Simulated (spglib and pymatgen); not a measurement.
**Sm2Sc3Si4 structure problem**

This cell was written in a non-standard basis with a shifted origin.

```xyz
36
Lattice="7.1675 0.0000 0.0000 0.0000 14.1237 7.4811 7.1675 0.0000 7.4811" Properties=species:S:1:pos:R:3 pbc="T T T"
Sc     6.2179    12.8839     8.0687
Sc     1.4961     5.8221     3.2262
Sc     2.6341     9.3654     6.9668
Sc     8.6635     2.3036     3.2262
Sc     8.6025    11.1246     9.4000
Sc     5.0798     5.8221     4.3282
Sc     6.2179     9.3654     8.0687
Sc     9.8627     4.0628     5.6594
Sc    12.1862    11.1246    13.1166
Sc     5.0798     2.3036     4.3282
Sc     2.6341    12.8839     6.9668
Sc    13.4464     4.0628     9.3761
Si     7.6844    11.1246     6.5509
Si     7.1970     4.0628     4.7441
Si     4.1007    11.1246     8.4846
Si     8.5467    14.1032     9.1204
Si     6.3347     7.0414     9.6556
Si     8.5467     8.1461     9.1204
Si     9.4940    11.1246    12.2146
Si     3.6133     4.0628     2.8103
Si    12.1305    14.1032    13.3962
Si     2.7510     7.0414     5.3799
Si     5.3874     4.0628     6.5614
Si     5.9102    11.1246    10.3020
Si     6.3347     1.0843     2.1745
Si     4.9630     8.1461     5.9151
Si     9.9184     1.0843     5.3799
Si     8.9712     4.0628     8.4741
Sm    10.9392     8.9747    10.6912
Sm     7.5260     6.2127     6.9507
Sm    11.1097     1.9129     8.0848
Sm    11.1097     6.2127     8.0848
Sm     7.3554    13.2745    11.8254
Sm     7.3554     8.9747    11.8254
Sm     7.5260     1.9129     6.9507
Sm     3.7717    13.2745    10.6912
```

**Question.** Find the space group, the conventional cell and the occupied Wyckoff positions.

**Answer.** Orthorhombic, point group mmm, Pearson symbol oP36; the primitive cell holds 36 atoms. Sites, in one of the equivalent choices of origin:

Space group Pnma (No. 62); a = 7.167 Å, b = 14.124 Å, c = 7.481 Å, α = β = γ = 90.00°

```json
[
 {"atom": "Sm", "site": "8d", "symmetry": "1", "x": "0.0119", "y": "0.5978", "z": "0.1742"},
 {"atom": "Sc", "site": "4c", "symmetry": ".m.", "x": "0.1621", "y": "0.2500", "z": "0.5016"},
 {"atom": "Sc", "site": "8d", "symmetry": "1", "x": "0.3294", "y": "0.1254", "z": "0.1764"},
 {"atom": "Si", "site": "4c", "symmetry": ".m.", "x": "0.0340", "y": "0.2500", "z": "0.1208"},
 {"atom": "Si", "site": "4c", "symmetry": ".m.", "x": "0.2135", "y": "0.7500", "z": "0.3778"},
 {"atom": "Si", "site": "8d", "symmetry": "1", "x": "0.1543", "y": "0.0391", "z": "0.4642"}
]
```

The structure is the DFT-relaxed one (GGA, GGA+U or r2SCAN) of Materials Project entry mp-1208915. Analysis: spglib and pymatgen, 0.01 Å.
